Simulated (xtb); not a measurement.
disilene (H₄Si₂), SMILES [SiH2]=[SiH2]. All values are semi-empirical tight-binding results from xtb (GFN2-xTB unless named), good for trends rather than for accurate numbers. Geometry optimised at GFN2-xTB.

Computed properties:
| Property | Result |
|---|---|
| point group as xtb finds it | C2h |
| orbital gap | 1.47 eV |
| dipole moment | 0.01 D |
| zero-point energy | 18.4 kcal/mol |
| G − E(el) at 298.15 K (modified RRHO) | 2.4 kcal/mol |
| static polarisability (D4 model) | 75.7 bohr³ |
| solvation energy, GFN2-xTB/ALPB(water) | 1.9 kcal/mol |
| solvation energy, GFN2-xTB/ALPB(thf) | -0.8 kcal/mol |
